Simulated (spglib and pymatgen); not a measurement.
Space group P-3m1 (No. 164); a = 3.9942 Å, b = 3.9942 Å, c = 4.8809 Å, α = 90.00°, β = 90.00°, γ = 120.00°

```tsv
atom	site	symmetry	x	y	z
Al	1a	-3m.	0.0000	0.0000	0.0000
Al	2d	3m.	0.6667	0.3333	0.3519
Ni	2d	3m.	0.3333	0.6667	0.1466
```

In the conventional cell, repeated periodically, the Al atom at (0.6667, 0.3333, 0.3519) of the first cell is replaced by Sc; no atom relaxes.

Q: What space group results, and how do the sites split?

A: Trigonal, point group 3m (order 6, from 12), Pearson symbol hP5. Sites in one of the equivalent settings:

Space group P3m1 (No. 156); a = 3.994 Å, b = 3.994 Å, c = 4.881 Å, α = 90.00°, β = 90.00°, γ = 120.00°

| atom | site | symmetry | x | y | z |
|---|---|---|---|---|---|
| Al | 1a | 3m. | 0.0000 | 0.0000 | 0.0000 |
| Al | 1b | 3m. | 0.3333 | 0.6667 | 0.6481 |
| Sc | 1c | 3m. | 0.6667 | 0.3333 | 0.3519 |
| Ni | 1b | 3m. | 0.3333 | 0.6667 | 0.1466 |
| Ni | 1c | 3m. | 0.6667 | 0.3333 | 0.8534 |

Structure: Materials Project mp-1057, relaxed with DFT. By spglib and pymatgen, symprec 0.01 Å.
